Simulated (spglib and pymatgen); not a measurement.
Space group P-31m (No. 162); a = 12.398 Å, b = 12.398 Å, c = 6.100 Å, α = 90.00°, β = 90.00°, γ = 120.00°

| atom | site | symmetry | x | y | z |
|---|---|---|---|---|---|
| Mo | 6i | ..2 | 0.1727 | 0.3455 | 0.0000 |
| Cl | 12l | 1 | 0.3136 | 0.4805 | 0.2397 |
| Cl | 6k | ..m | 0.3298 | 0.3298 | 0.7776 |
| Cl | 6k | ..m | 0.1694 | 0.1694 | 0.2062 |

Decompose the zone-centre vibrations into irreducible representations and say which are IR or Raman active.

Point group -3m, 30 atoms in the primitive cell, 90 modes. Γ = 8A1g + 7A2g + 15Eg + 6A1u + 9A2u + 15Eu. Acoustic: A2u + Eu. IR active: 8A2u + 14Eu. Raman active: 8A1g + 15Eg. Silent: 7A2g + 6A1u. (Labels as in phonopy's character tables, standard setting.)

Coordinates from mp-569005 of the Materials Project (computed, not measured). By spglib and pymatgen, symprec 0.01 Å.
